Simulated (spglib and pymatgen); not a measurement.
Space group Pmmn, origin choice 1 (No. 59); a = 4.207 Å, b = 5.067 Å, c = 4.508 Å, α = 90.00°, β = 90.00°, γ = 90.00°

```json
[
 {"atom": "Ta", "site": "2a", "symmetry": "mm2", "x": "0.0000", "y": "0.0000", "z": "0.3497"},
 {"atom": "Ni", "site": "2b", "symmetry": "mm2", "x": "0.0000", "y": "0.5000", "z": "0.3185"},
 {"atom": "Ni", "site": "4e", "symmetry": "m..", "x": "0.5000", "y": "0.2506", "z": "0.1579"}
]
```

In the conventional cell, repeated periodically, the Ni atom at (0.0000, 0.5000, 0.3185) of the first cell is removed; no atom relaxes.

Q: Which space group has the crystal after this change?

A: Orthorhombic, point group mm2 (order 4, from 8), Pearson symbol oP7. (No energy is implied.) Sites in one of the equivalent settings:

Space group Pmm2 (No. 25); a = 4.207 Å, b = 5.067 Å, c = 4.508 Å, α = 90.00°, β = 90.00°, γ = 90.00°

```csv
atom,site,symmetry,x,y,z
Ta,1a,mm2,0.0000,0.0000,0.3497
Ta,1d,mm2,0.5000,0.5000,0.6503
Ni,1c,mm2,0.5000,0.0000,0.6815
Ni,2g,m..,0.0000,0.2494,0.8421
Ni,2h,m..,0.5000,0.2506,0.1579
```

Coordinates from mp-891 of the Materials Project (computed, not measured). Worked out with spglib and pymatgen to 0.01 Å.
